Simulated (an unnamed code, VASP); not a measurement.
**Cross-check of KCeS2 between VASP and the unnamed code**

Wanted: the spread between two codes on one cell, functional and k mesh. The cell is a member of a volume series, scaled by 0.96 from a relaxed one, so a pressure remains.

Calculated with the unnamed code; plane waves, with VASP 6.6.1 beside it; single point at PBEsol, DFT+U.

In doubt: a part-filled 4f shell, where there is one, can sit in one of many states, so energies may not be the lowest and differences between runs may mislead; derivatives with an open 4f shell can jump between states, which bears on forces and vibrations.

## 1. The starting structure

Symmetry: R-3m, No. 166, trigonal system. The conventional cell has a = 4.152 Å, b = 4.152 Å, c = 21.478 Å, α = 90.00°, β = 90.00°, γ = 120.00°. Nearest to K lie 6 S at 3.17 Å. Nearest to Ce lie 6 S at 2.83 Å. Nearest to S lie 3 Ce at 2.83 Å and 3 K at 3.17 Å. Farther neighbours and most contacts between anions are not listed.

Structure file:

```cif
data_structure
_symmetry_space_group_name_H-M 'R-3m:H'
_symmetry_Int_Tables_number 166
_cell_length_a 4.1517
_cell_length_b 4.1517
_cell_length_c 21.4776
_cell_angle_alpha 90.000
_cell_angle_beta 90.000
_cell_angle_gamma 120.000
_cell_volume 320.61
loop_
_atom_site_label
_atom_site_type_symbol
_atom_site_symmetry_multiplicity
_atom_site_Wyckoff_symbol
_atom_site_fract_x
_atom_site_fract_y
_atom_site_fract_z
_atom_site_occupancy
K1 K 3 b 0.66667 0.33333 0.83333 1
Ce1 Ce 3 a 0.00000 0.00000 0.00000 1
S1 S 6 c 0.33333 0.66667 0.92964 1
```

## 2. VASP: single point, PBEsol, DFT+U

With cell and atoms fixed, the geometry can't cause a difference; cores, projectors, grids and the points listed under the comparison can.

Lines of VASP's logs that name or quote its potential files are left out.

Input file INCAR:

```
SYSTEM = KCeS2
PREC = Accurate
ENCUT = 400
EDIFF = 1E-06
NELM = 150
ISMEAR = 0
SIGMA = 0.05
LREAL = .FALSE.
ALGO = Normal
GGA = PS
NBANDS = 24
ISPIN = 2
MAGMOM = -0 0.992 -0.01 -0.01
LDAU = .TRUE.
LDAUTYPE = 2
LDAUL = -1 3 -1
LDAUU = 0 6 0
LDAUJ = 0 0 0
LDAUPRINT = 1
LASPH = .TRUE.
LMAXMIX = 6
AMIX = 0.2
BMIX = 1E-04
AMIX_MAG = 0.8
BMIX_MAG = 1E-04
LORBIT = 11
LWAVE = .FALSE.
LCHARG = .FALSE.
KPAR = 4
ISIF = 2
```

Input file POSCAR:

```
KCeS2
1.0
    2.0758549192      1.1984953965      7.1592060933
   -2.0758549192      1.1984953965      7.1592060933
    0.0000000000     -2.3969907928      7.1592060933
K Ce S
1 1 2
Direct
    0.5000000000      0.5000000000      0.5000000000
    0.0000000000      0.0000000000      0.0000000000
    0.2629701593      0.2629701593      0.2629701593
    0.7370298407      0.7370298407      0.7370298407
```

Input file KPOINTS:

```
Automatic mesh
0
Gamma
6 6 6
0 0 0
```

The projector-augmented-wave data sets are K_sv, Ce and S (PBE family, release 64).

Run with:

```console
$ mpirun -np 4 vasp_std
```

Numbers of over 12 decimals in the logs are rounded to 6 here.

Log:

```text
[banner, memory and clock lines left out]
running    4 mpi-ranks, on    1 nodes
 distrk:  each k-point on    1 cores,    4 groups
 distr:  one band on    1 cores,    1 groups

 POSCAR found type information on POSCAR K CeS
 POSCAR found :  3 types and       4 ions
|                                                                             |
|               ----> ADVICE to this user running VASP <----                  |
|                                                                             |
|     You enforced a specific xc type in the INCAR file but a different       |
|     [... a line on the potential file left out ...]
|     I HOPE YOU KNOW WHAT YOU ARE DOING!                                     |
|                                                                             |

 LDA part: xc-table for (Slater+PW92), standard interpolation
 POSCAR, INCAR and KPOINTS ok, starting setup
 FFT: planning ... GRIDC
 FFT: planning ... GRID_SOFT
 FFT: planning ... GRID
 WAVECAR not read
 entering main loop
       N       E                     dE             d eps       ncg     rms          rms(c)
DAV:   1     0.293570673398E+03    0.29357E+03   -0.11405E+04  3072   0.112E+03
DAV:   2     0.199201519451E+02   -0.27365E+03   -0.25141E+03  3896   0.274E+02
DAV:   3    -0.205601362147E+02   -0.40480E+02   -0.39517E+02  4288   0.119E+02
DAV:   4    -0.230254782975E+02   -0.24653E+01   -0.24430E+01  5104   0.256E+01
DAV:   5    -0.231739707345E+02   -0.14849E+00   -0.14830E+00  4768   0.623E+00    0.120E+01
DAV:   6    -0.209992989147E+02    0.21747E+01   -0.59813E+00  4296   0.127E+01    0.699E+00
DAV:   7    -0.211129950088E+02   -0.11370E+00   -0.23869E+00  5280   0.580E+00    0.724E+00
DAV:   8    -0.213665675060E+02   -0.25357E+00   -0.14473E+00  4504   0.468E+00    0.731E+00
DAV:   9    -0.217365988746E+02   -0.37003E+00   -0.16584E-01  5432   0.116E+00    0.721E+00
DAV:  10    -0.225000467648E+02   -0.76345E+00   -0.99527E-01  5080   0.653E+00    0.527E+00
DAV:  11    -0.214651149168E+02    0.10349E+01   -0.17054E+00  4624   0.107E+01    0.395E+00
DAV:  12    -0.222717696769E+02   -0.80665E+00   -0.23511E-01  5408   0.326E+00    0.267E+00
DAV:  13    -0.226310803821E+02   -0.35931E+00   -0.52977E-02  4712   0.179E+00    0.171E+00
DAV:  14    -0.228407567137E+02   -0.20968E+00   -0.10506E-01  4832   0.297E+00    0.494E-01
[...]
DAV:  20    -0.228442657505E+02   -0.12579E-03   -0.10782E-04  5048   0.748E-02    0.216E-02
DAV:  21    -0.228443727475E+02   -0.10700E-03   -0.23610E-04  4768   0.112E-01    0.164E-02
DAV:  22    -0.228444227409E+02   -0.49993E-04   -0.11751E-04  5016   0.721E-02    0.132E-02
DAV:  23    -0.228444551241E+02   -0.32383E-04   -0.24136E-04  4704   0.113E-01    0.106E-02
DAV:  24    -0.228444664747E+02   -0.11351E-04   -0.49950E-05  4824   0.442E-02    0.861E-03
DAV:  25    -0.228444794712E+02   -0.12996E-04   -0.21610E-05  4328   0.375E-02    0.262E-03
DAV:  26    -0.228444805119E+02   -0.10407E-05   -0.36051E-06  3512   0.147E-02    0.146E-03
DAV:  27    -0.228444805530E+02   -0.41170E-07   -0.32611E-07  3048   0.448E-03
   1 F= -.22844481E+02 E0= -.22844481E+02  d E =-.158212E-14  mag=     1.0000
```

Hardware: 4 MPI ranks of AMD EPYC 7R43 (Zen 3), shared host.

Parts of OUTCAR (step 2):

```text
ion  position               nearest neighbor table
   1  0.500  0.500  0.500-   3 3.17   3 3.17   4 3.17   4 3.17   3 3.17   4 3.17
   2  0.000  0.000  0.000-   4 2.83   4 2.83   3 2.83   3 2.83   4 2.83   3 2.83
   3  0.263  0.263  0.263-   2 2.83   2 2.83   2 2.83   1 3.17   1 3.17   1 3.17
   4  0.737  0.737  0.737-   2 2.83   2 2.83   2 2.83   1 3.17   1 3.17   1 3.17

  LATTYP: Found a trigonal (rhomboedric) cell.
 ALAT       =     7.5498209745
 COS(alpha) =     0.8488003856

 Subroutine GETGRP returns: Found 12 space group operations
 (whereof 12 operations were pure point group operations)

The static configuration has the point symmetry D_3d.

 Found     32 irreducible k-points:

   k-points           NKPTS =     32   k-points in BZ     NKDIM =     32   number of bands    NBANDS=     24

   dimension x,y,z NGX =    50 NGY =   50 NGZ =   50
   dimension x,y,z NGXF=   100 NGYF=  100 NGZF=  100

   ENCUT  =  400.0 eV  29.40 Ry    5.42 a.u.  12.31 12.31 12.31*2*pi/ulx,y,z

   NELECT =      33.0000    total number of electrons

 k-points in reciprocal lattice and weights: Automatic mesh
   0.00000000  0.00000000  0.00000000       0.005
   0.16666667  0.00000000  0.00000000       0.028
   0.33333333 -0.00000000  0.00000000       0.028
   0.50000000  0.00000000 -0.00000000       0.014
   0.16666667  0.16666667 -0.00000000       0.028
   0.33333333  0.16666667  0.00000000       0.056
   0.50000000  0.16666667  0.00000000       0.056
  -0.33333333  0.16666667 -0.00000000       0.056
  -0.16666667  0.16666667  0.00000000       0.028
[...]
-0.33333333  0.50000000  0.33333333       0.028
   0.50000000  0.50000000  0.50000000       0.005

atom =   2  type =  2  l = 3

 onsite density matrix

spin component  1

  0.4325  0.0000  0.0000  0.4761  0.0000  0.0000  0.0000
  0.0000  0.0129  0.0000 -0.0000  0.0031  0.0000 -0.0000
  0.0000  0.0000  0.0052  0.0000  0.0000  0.0031 -0.0000
  0.4761 -0.0000  0.0000  0.5696 -0.0000  0.0000 -0.0000
  0.0000  0.0031  0.0000 -0.0000  0.0052  0.0000  0.0000
  0.0000  0.0000  0.0031  0.0000  0.0000  0.0129 -0.0000
  0.0000 -0.0000 -0.0000 -0.0000  0.0000 -0.0000  0.0051

spin component  2

  0.0103  0.0000  0.0000 -0.0083  0.0000 -0.0000  0.0000
  0.0000  0.0112  0.0000 -0.0000  0.0026 -0.0000 -0.0000
  0.0000  0.0000  0.0047  0.0000  0.0000  0.0026 -0.0000
 -0.0083 -0.0000  0.0000  0.0070 -0.0000  0.0000 -0.0000
  0.0000  0.0026  0.0000 -0.0000  0.0047  0.0000  0.0000
 -0.0000 -0.0000  0.0026  0.0000  0.0000  0.0112  0.0000
  0.0000 -0.0000 -0.0000 -0.0000  0.0000  0.0000  0.0048

 occupancies and eigenvectors

  o =  0.0002  v =  0.0000  0.0000  0.0000  0.0000  0.0000  0.0000  0.0000 -0.6347  0.0000  0.0000 -0.7727 -0.0000  0.0000  0.0000      0.0000  0.0000  0.0000  0.0000  0.0000  0.0000  0.0000  0.0000  0.0000  0.0000  0.0000  0.0000  0.0000  0.0000
  o =  0.0038  v =  0.0000  0.0000  0.0000  0.0000  0.0000  0.0000  0.0000 -0.0000 -0.3333  0.0000 -0.0000  0.9428 -0.0000 -0.0000      0.0000  0.0000  0.0000  0.0000  0.0000  0.0000  0.0000  0.0000  0.0000  0.0000  0.0000  0.0000  0.0000  0.0000
  o =  0.0038  v =  0.0000  0.0000  0.0000  0.0000  0.0000  0.0000  0.0000  0.0000 -0.0000 -0.9428 -0.0000  0.0000  0.3333 -0.0000      0.0000  0.0000  0.0000  0.0000  0.0000  0.0000  0.0000  0.0000  0.0000  0.0000  0.0000  0.0000  0.0000  0.0000
  o =  0.0041  v = -0.0000 -0.3361  0.0000  0.0000  0.9418 -0.0000 -0.0000  0.0000  0.0000  0.0000  0.0000  0.0000  0.0000  0.0000      0.0000  0.0000  0.0000  0.0000  0.0000  0.0000  0.0000  0.0000  0.0000  0.0000  0.0000  0.0000  0.0000  0.0000
  o =  0.0041  v = -0.0000  0.0000  0.9418 -0.0000 -0.0000 -0.3361  0.0000  0.0000  0.0000  0.0000  0.0000  0.0000  0.0000  0.0000      0.0000  0.0000  0.0000  0.0000  0.0000  0.0000  0.0000  0.0000  0.0000  0.0000  0.0000  0.0000  0.0000  0.0000
[...]
o =  0.0051  v = -0.0000 -0.0000 -0.0000  0.0000  0.0000  0.0000  1.0000  0.0000  0.0000  0.0000  0.0000  0.0000  0.0000  0.0000      0.0000  0.0000  0.0000  0.0000  0.0000  0.0000  0.0000  0.0000  0.0000  0.0000  0.0000  0.0000  0.0000  0.0000
  o =  0.0121  v =  0.0000  0.0000  0.0000  0.0000  0.0000  0.0000  0.0000  0.0000 -0.0000  0.3333 -0.0000 -0.0000  0.9428  0.0000      0.0000  0.0000  0.0000  0.0000  0.0000  0.0000  0.0000  0.0000  0.0000  0.0000  0.0000  0.0000  0.0000  0.0000
  o =  0.0121  v =  0.0000  0.0000  0.0000  0.0000  0.0000  0.0000  0.0000  0.0000  0.9428  0.0000  0.0000  0.3333  0.0000 -0.0000      0.0000  0.0000  0.0000  0.0000  0.0000  0.0000  0.0000  0.0000  0.0000  0.0000  0.0000  0.0000  0.0000  0.0000
  o =  0.0140  v = -0.0000  0.0000 -0.3361  0.0000  0.0000 -0.9418  0.0000  0.0000  0.0000  0.0000  0.0000  0.0000  0.0000  0.0000      0.0000  0.0000  0.0000  0.0000  0.0000  0.0000  0.0000  0.0000  0.0000  0.0000  0.0000  0.0000  0.0000  0.0000
  o =  0.0140  v = -0.0000  0.9418  0.0000 -0.0000  0.3361  0.0000 -0.0000  0.0000  0.0000  0.0000  0.0000  0.0000  0.0000  0.0000      0.0000  0.0000  0.0000  0.0000  0.0000  0.0000  0.0000  0.0000  0.0000  0.0000  0.0000  0.0000  0.0000  0.0000
  o =  0.0172  v =  0.0000  0.0000  0.0000  0.0000  0.0000  0.0000  0.0000 -0.7727 -0.0000  0.0000  0.6347 -0.0000  0.0000  0.0000      0.0000  0.0000  0.0000  0.0000  0.0000  0.0000  0.0000  0.0000  0.0000  0.0000  0.0000  0.0000  0.0000  0.0000
  o =  0.0201  v = -0.7558 -0.0000  0.0000  0.6548 -0.0000  0.0000 -0.0000  0.0000  0.0000  0.0000  0.0000  0.0000  0.0000  0.0000      0.0000  0.0000  0.0000  0.0000  0.0000  0.0000  0.0000  0.0000  0.0000  0.0000  0.0000  0.0000  0.0000  0.0000
  o =  0.9821  v = -0.6548  0.0000 -0.0000 -0.7558  0.0000 -0.0000  0.0000  0.0000  0.0000  0.0000  0.0000  0.0000  0.0000  0.0000      0.0000  0.0000  0.0000  0.0000  0.0000  0.0000  0.0000  0.0000  0.0000  0.0000  0.0000  0.0000  0.0000  0.0000

 average (electrostatic) potential at core
       1 -32.9400       2 -79.1375       3 -86.7868       4 -86.7868

 E-fermi :   2.8458

 spin component 1
 k-point     1 :       0.0000    0.0000    0.0000
  band No.  band energies     occupation
    ...
     13       0.9019      1.00000
     14       1.7170      1.00000
     15       2.3669      1.00000
     16       2.5753      1.00000
     17       2.5753      1.00000
     18       6.0342      0.00000
     19       6.0342      0.00000
     20       6.5516      0.00000
     21       6.7199      0.00000
     22       7.8100      0.00000
    ...

 k-point     2 :       0.1667    0.0000    0.0000
  band No.  band energies     occupation
    ...
     13       1.0309      1.00000
     14       1.7167      1.00000
     15       1.8087      1.00000
     16       2.3608      1.00000
     17       2.4190      1.00000
     18       5.8383      0.00000
     19       6.4758      0.00000
     20       6.7372      0.00000
     21       7.2664      0.00000
     22       7.5038      0.00000
    ...

 k-point     3 :       0.3333   -0.0000    0.0000
  band No.  band energies     occupation
    ...
     13       1.1806      1.00000
     14       1.3709      1.00000
     15       1.8169      1.00000
     16       2.1574      1.00000
     17       2.1579      1.00000
     18       5.4876      0.00000
     19       7.0381      0.00000
     20       7.2044      0.00000
     21       7.2498      0.00000
     22       7.7298      0.00000
    ...

 k-point     4 :       0.5000    0.0000   -0.0000
  band No.  band energies     occupation
    ...
     13       1.2466      1.00000
     14       1.2976      1.00000
     15       1.8081      1.00000
     16       1.8909      1.00000
     17       2.1635      1.00000
     18       5.3348      0.00000
     19       7.1556      0.00000
     20       7.4130      0.00000
     21       7.6250      0.00000
     22       7.7646      0.00000
    ...

 k-point     5 :       0.1667    0.1667   -0.0000
  band No.  band energies     occupation
    ...
     13       1.0570      1.00000
     14       1.7056      1.00000
     15       1.7941      1.00000
     16       2.3121      1.00000
     17       2.3824      1.00000
     18       5.8613      0.00000
     19       6.4422      0.00000
     20       6.6846      0.00000
     21       7.4049      0.00000
     22       7.5078      0.00000
    ...

 k-point     6 :       0.3333    0.1667    0.0000
  band No.  band energies     occupation
    ...
     13       0.9922      1.00000
     14       1.5650      1.00000
     15       1.7547      1.00000
     16       1.8981      1.00000
     17       2.3437      1.00000
     18       6.0110      0.00000
     19       6.1809      0.00000
     20       7.2379      0.00000
     21       7.3884      0.00000
     22       7.6382      0.00000
    ...

  Total        1.7015660      1.7015660      1.4379549     -0.0000000      0.0000000      0.0000000
  in kB       25.5099678     25.5099678     21.5578957     -0.0000000      0.0000000      0.0000000
  external PRESSURE =      24.1926104 kB  Pullay stress =       0.0000000 kB

  energy-cutoff  :      400.00
  volume of cell :      106.87
      direct lattice vectors                 reciprocal lattice vectors
     2.075854919  1.198495397  7.159206093     0.240864617  0.139063251  0.046560097
    -2.075854919  1.198495397  7.159206093    -0.240864617  0.139063251  0.046560097
     0.000000000 -2.396990793  7.159206093     0.000000000 -0.278126503  0.046560097

 POSITION                                       TOTAL-FORCE (eV/Angst)
 -----------------------------------------------------------------------------------
      0.00000      0.00000     10.73881         0.000000      0.000000     -0.000000
      0.00000      0.00000      0.00000        -0.000000      0.000000     -0.000000
      0.00000      0.00000      5.64797        -0.000000     -0.000000     -0.232718
      0.00000      0.00000     15.82965        -0.000000      0.000000      0.232718
 -----------------------------------------------------------------------------------
    total drift:                                0.000000      0.000000     -0.000000

  FREE ENERGIE OF THE ION-ELECTRON SYSTEM (eV)
  ---------------------------------------------------
  free  energy   TOTEN  =       -22.8444805530 eV

  energy  without entropy=      -22.8444805530  energy(sigma->0) =      -22.84448055

 total charge
# of ion       s       p       d       f       tot
--------------------------------------------------
    1        1.961   5.571   0.038   0.000   7.569
    2        2.016   5.738   0.698   1.093   9.545
    3        1.321   2.438   0.000   0.000   3.759
    4        1.321   2.438   0.000   0.000   3.759
--------------------------------------------------
tot          6.618  16.184   0.736   1.093  24.631

 magnetization (x)
# of ion       s       p       d       f       tot
--------------------------------------------------
    1       -0.000  -0.000  -0.000   0.000  -0.000
    2       -0.002  -0.005   0.010   0.988   0.991
    3       -0.001  -0.009   0.000   0.000  -0.010
    4       -0.001  -0.009   0.000   0.000  -0.010
--------------------------------------------------
tot         -0.004  -0.023   0.010   0.988   0.972

[... 6 further parts left out ...]
```

Experiment finds antiferromagnetic order in this phase (below 0.38 K, arxiv:2005.06300), so this ferromagnetic run describes another state. The scan keeps the cell's shape and the fractional positions fixed.

[end of part 1 of 3]

[Lines on the potential files, build, host, timing and source positions are cut from VASP's logs without a mark.]

[Logs are printed without paths, hosts, clocks, repeated set-up lines and the standing remarks that a program may print on its own settings, such as how far it seeks lower states.]

[Hosts, paths, dates, database ids (printed as entryN), source tags and the programs' standing remarks are cut or masked in the printed files.]
